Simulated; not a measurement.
DFT, PBE, plane waves, the program's default PAW files: Cu(100) slab of 6 layers, 1x1, N adatom, atoms displaced (Cu6N), unrelaxed, 7 atoms. Basis and mesh were picked for this test and aren't claimed converged.

```json
{
 "cell": "2.56, 2.56, 20.64 Å; 90, 90, 90°",
 "distance_to_the_nearest_atom": "1.99 to 2.56 Å",
 "task": "single point",
 "k mesh": "10×10×1",
 "hamiltonian.xc": "pbe",
 "kind_of_files": "paw",
 "scf.occupations.method": "fermi_dirac",
 "scf.occupations.width": "0.2 eV",
 "output.forces": "true",
 "binding of workers (--pin)": "off",
 "k-point pools (--kpoint-pools)": "1",
 "memory maximum (--max-ram)": "8GiB",
 "accuracy": "medium (default)",
 "basis.precision": "auto (default)",
 "basis.xc_grid": "2 (default)",
 "scf.eigensolver.kind": "auto (default)",
 "scf.convergence.dr2_threshold": "1e-07 (default)",
 "scf.lower_state_search": "light (default)",
 "k-points after symmetry": "52",
 "bands_at_the_start": "70",
 "electrons": "119",
 "plane waves at Γ": "2665",
 "cutoff (eV)": "420",
 "FFT grid": "18×18×144",
 "symmetry_operations": "1"
}
```

Settings of this run: scf.mixing.algorithm = auto, scf.mixing.preconditioner = kerker_dos, scf.algorithm = auto; 4 threads.

```
iteration  dr2 (eV)     Hψ
---------  --------  -----
1            3.85e1  14240
2            2.07e1   6569
3            2.68e0   5858
4            2.77e0   6011
5            1.34e0   4323
6           1.28e-1   3762
7           2.18e-2   4195
8           2.20e-2   4977
9           3.65e-2   3831
10          5.78e-3   3757
11          1.42e-2   5569
12          3.15e-3   5411
13          2.72e-3   4708
14          8.84e-4   5065
…                 …      …
20          4.83e-4   3747
21          4.89e-4   3599
22          2.94e-4   3680
23          2.79e-4   3649
24          2.52e-4   3611
25          2.06e-4   4317
26          1.78e-4   4203
27          1.55e-4   3903
…                 …      …
31          1.04e-5   3732
32          3.57e-6   3724
33          2.04e-6   4813
34          2.76e-6   5371
35          1.79e-7   4962
36          4.97e-7   5610
37          1.51e-7   5378
38          4.58e-8  13424
```

It converged after 38 SCF iterations (all cycles of the run, searches included).

The cycle is slow. Which setting should be changed?

One answer among several that fit: scf.mixing.preconditioner = auto (default) (13 SCF iterations (all cycles of the run, searches included)) or scf.mixing.preconditioner = ldos (13 SCF iterations (all cycles of the run, searches included)), all else kept. The other changes of this size gave: scf.mixing.preconditioner = none (20); scf.mixing.preconditioner = local_kerker (20); scf.mixing.preconditioner = kerker (47). With more settings changed, the fewest of all runs of this system: scf.mixing.preconditioner = auto (default), scf.algorithm = direct_min (7). The first change moves the result by: energy under 0.001 meV/atom, forces (largest component) 0.035 meV/Å. Counts are of single runs.

Keys are those of the program.
